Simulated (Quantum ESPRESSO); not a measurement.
**Quantum ESPRESSO run on Ru (P6_3/mmc, 2 atoms in the cell): self-consistent single point**

Method: PBE, SSSP 1.1.2 efficiency (PBE) pseudopotentials (plane waves; Quantum ESPRESSO 7.5).

Input:

```fortran
&CONTROL
    calculation = 'scf'
    prefix = 'run'
    outdir = './out'
    pseudo_dir = './'
    tprnfor = .true.
    tstress = .true.
/
&SYSTEM
    ibrav = 0
    nat = 2
    ntyp = 1
    ecutwfc = 60
    occupations = 'smearing'
    smearing = 'fermi-dirac'
    degauss = 0.0073499
/
&ELECTRONS
    conv_thr = 1.0d-9
    mixing_beta = 0.3
/
ATOMIC_SPECIES
Ru   101.0700  Ru_ONCV_PBE-1.0.oncvpsp.upf
ATOMIC_POSITIONS {bohr}
Ru    2.5528971307    1.4739158456    2.0159409325
Ru    2.5528971307   -1.4739158456    6.0478227975
K_POINTS {automatic}
10 10 6  0 0 0
CELL_PARAMETERS {angstrom}
   1.3509349833    -2.3398880289     0.0000000000
   1.3509349833     2.3398880289     0.0000000000
   0.0000000000     0.0000000000     4.2671600000
```

Output (repeated stretches shortened):

```
     Message from routine setup:
     using ibrav=0 with symmetry is DISCOURAGED, use correct ibrav instead
     G-vector sticks info
     --------------------
     sticks:   dense  smooth     PW     G-vecs:    dense   smooth      PW
     Sum         433     433    127                11475    11475    1925

     bravais-lattice index     =            0
     lattice parameter (alat)  =       5.1058  a.u.
     unit-cell volume          =     182.0518 (a.u.)^3
     number of atoms/cell      =            2
     number of atomic types    =            1
     number of electrons       =        32.00
     number of Kohn-Sham states=           20
     kinetic-energy cutoff     =      60.0000  Ry
     charge density cutoff     =     240.0000  Ry
     scf convergence threshold =      1.0E-09
     mixing beta               =       0.3000
     number of iterations used =            8  plain     mixing
     Exchange-correlation= PBE
                           (   1   4   3   4   0   0   0)

     crystal axes: (cart. coord. in units of alat)
               a(1) = (   0.500000  -0.866025   0.000000 )
               a(2) = (   0.500000   0.866025   0.000000 )
               a(3) = (   0.000000   0.000000   1.579336 )

     reciprocal axes: (cart. coord. in units 2 pi/alat)
               b(1) = (  1.000000 -0.577350  0.000000 )
               b(2) = (  1.000000  0.577350 -0.000000 )
               b(3) = ( -0.000000  0.000000  0.633178 )

     ./Ru_ONCV_PBE-1.0.oncvpsp.upf
     Pseudo is Norm-conserving, Zval = 16.0
     Using radial grid of 1458 points,  6 beta functions with:

     atomic species   valence    mass     pseudopotential
     Ru               16.00   101.07000     Ru( 1.00)

     24 Sym. Ops., with inversion, found (12 have fractional translation)

   Cartesian axes

     site n.     atom                  positions (alat units)
         1        Ru     tau(   1) = (   0.5000000   0.2886751   0.3948340  )
         2        Ru     tau(   2) = (   0.5000000  -0.2886751   1.1845019  )

     number of k points=    56  Fermi-Dirac smearing, width (Ry)=  0.0073
                       cart. coord. in units 2pi/alat
        k(    1) = (   0.0000000   0.0000000   0.0000000), wk =   0.0033333
        k(    2) = (   0.0000000   0.0000000   0.1055296), wk =   0.0066667
        k(    3) = (   0.0000000   0.0000000   0.2110592), wk =   0.0066667
   [... 53 lines left out ...]

     Dense  grid:    11475 G-vectors     FFT dimensions: (  25,  25,  40)

     Initial potential from superposition of free atoms

     starting charge      31.9989, renormalised to      32.0000

     Self-consistent Calculation

     iteration #  1     ecut=    60.00 Ry     beta= 0.30
     Davidson diagonalization with overlap
     ethr =  1.00E-02,  avg # of iterations =  3.4

     Threshold (ethr) on eigenvalues was too large:
     Diagonalizing with lowered threshold

     Davidson diagonalization with overlap
     ethr =  9.35E-05,  avg # of iterations =  2.6

     total energy              =    -377.08734080 Ry
     estimated scf accuracy    <       0.03659430 Ry

     iteration #  2     ecut=    60.00 Ry     beta= 0.30
     Davidson diagonalization with overlap
     ethr =  1.14E-04,  avg # of iterations =  1.0

     total energy              =    -377.08625623 Ry
     estimated scf accuracy    <       0.00685240 Ry

     iteration #  3     ecut=    60.00 Ry     beta= 0.30
     Davidson diagonalization with overlap
     ethr =  2.14E-05,  avg # of iterations =  2.0

     total energy              =    -377.08782701 Ry
     estimated scf accuracy    <       0.00030485 Ry

   [... 5 blocks of this kind left out ...]

     iteration #  9     ecut=    60.00 Ry     beta= 0.30
     Davidson diagonalization with overlap
     ethr =  5.17E-12,  avg # of iterations =  2.5

     total energy              =    -377.08787201 Ry
     estimated scf accuracy    <          2.2E-09 Ry

     iteration # 10     ecut=    60.00 Ry     beta= 0.30
     Davidson diagonalization with overlap
     ethr =  5.17E-12,  avg # of iterations =  2.0

     End of self-consistent calculation

          k = 0.0000 0.0000 0.0000 (  1423 PWs)   bands (ev):

   -49.0313 -48.8200 -19.5338 -18.5805 -18.5805 -18.4052 -18.4052 -18.3600
    16.1206  17.8770  21.5085  21.5085  21.7047  22.2016  22.2016  22.7176
    22.7176  25.3308  25.3308  25.4739

          k = 0.0000 0.0000 0.1055 (  1436 PWs)   bands (ev):

   -49.0173 -48.8344 -19.4586 -18.5689 -18.5689 -18.4424 -18.4170 -18.4170
    16.4306  17.9799  21.3519  21.3519  21.5543  22.0236  22.0236  23.1194
    23.1194  24.5075  25.3377  25.3377

   [... 54 blocks of this kind left out ...]

     the Fermi energy is    24.1437 ev

!    total energy              =    -377.08787201 Ry
     estimated scf accuracy    <          1.4E-11 Ry
     smearing contrib. (-TS)   =      -0.00462041 Ry
     internal energy E=F+TS    =    -377.08325160 Ry

     The total energy is F=E-TS. E is the sum of the following terms:
     one-electron contribution =     -62.84001491 Ry
     hartree contribution      =      54.11984011 Ry
     xc contribution           =     -39.68902965 Ry
     ewald contribution        =    -328.67404716 Ry

     convergence has been achieved in  10 iterations

     Forces acting on atoms (cartesian axes, Ry/au):

     atom    1 type  1   force =    -0.00000000   -0.00000000    0.00000000
     atom    2 type  1   force =     0.00000000    0.00000000    0.00000000

     Total force =     0.000000     Total SCF correction =     0.000000

          total   stress  (Ry/bohr**3)                   (kbar)     P=       70.85
   0.00053282   0.00000000   0.00000000           78.38        0.00        0.00
   0.00000000   0.00053282   0.00000000            0.00       78.38        0.00
   0.00000000   0.00000000   0.00037923            0.00        0.00       55.79

   JOB DONE.
```

The run converged in 10 iterations.

The starting cell has typed, rounded lattice constants, without a prior relaxation at this level. Its lattice was rescaled by up to half a per cent. Spin polarisation is off. With a pressure of about 7 GPa the cell is away from its equilibrium volume at this level.
